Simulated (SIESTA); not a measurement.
SIESTA 5.4.2, DFT, PBE, numerical atomic orbitals DZP, PseudoDojo PBE standard norm-conserving (rewritten from UPF to PSML): CdHOF, long cell, atoms displaced (from the phase in space group 4, mp-1226809) (H6O6F6Cd6), 24 atoms. Basis and mesh were picked for this test and aren't claimed converged.

```yaml
cell: 3.53, 4.84, 16.88 Å; 90, 90.1, 90°
distance_to_the_nearest_atom: 0.97 to 2.29 Å
task: scf
k mesh: 6×4×2
PAO.BasisSize: DZP
PAO.EnergyShift: 0.01 Ry
MeshCutoff: 300 Ry
ElectronicTemperature: 300 K
MaxSCFIterations: 200
SCF.DM.Tolerance: 0.0001
Diag.ParallelOverK: true
SolutionMethod: diagon (default)
Diag.Algorithm: Divide-and-Conquer (default)
SCF.H.Tolerance: 0.001 eV (default)
k-points: 31
basis_orbitals: 300
electrons: 204
real_space_mesh: 40×54×180
```

Settings of this run: SCF.Mixer.Method = linear, SCF.Mixer.Weight = 0.25, SCF.Mixer.History = 6, SCF.Mix = Hamiltonian, SCF.Mix.First = true, SCF.Mixer.Restart = 0; 2 ranks.

```tsv
iteration	FreeEng (eV)	dDmax	dHmax (eV)
1	-35419.156170	1.585110	11.570166
2	-35439.859594	0.272135	4.792057
3	-35442.102035	0.103945	2.169636
4	-35442.446942	0.045050	1.044929
5	-35442.523382	0.021213	0.522803
6	-35442.544271	0.010341	0.277828
7	-35442.550728	0.005117	0.155925
8	-35442.552943	0.002542	0.090113
9	-35442.553785	0.001415	0.053614
10	-35442.554138	0.001014	0.033292
11	-35442.554297	0.000735	0.021472
12	-35442.554373	0.000537	0.014185
13	-35442.554411	0.000395	0.009619
14	-35442.554430	0.000291	0.006651
15	-35442.554440	0.000216	0.004658
16	-35442.554445	0.000160	0.003294
17	-35442.554448	0.000119	0.002347
18	-35442.554449	0.000089	0.001681
19	-35442.554450	0.000066	0.001209
20	-35442.554451	0.000049	0.000872
```

It converged after 20 SCF iterations.

**Question.** Which change of one setting makes this cycle converge in far fewer steps?

**Answer.** Several could match; the one computed here: SCF.Mixer.Method = Broyden (11 SCF iterations), all else kept. The first change moves the result by: energy equal as printed, forces (largest component) 0.25 meV/Å, pressure under 0.001 GPa. Counts are of single runs.
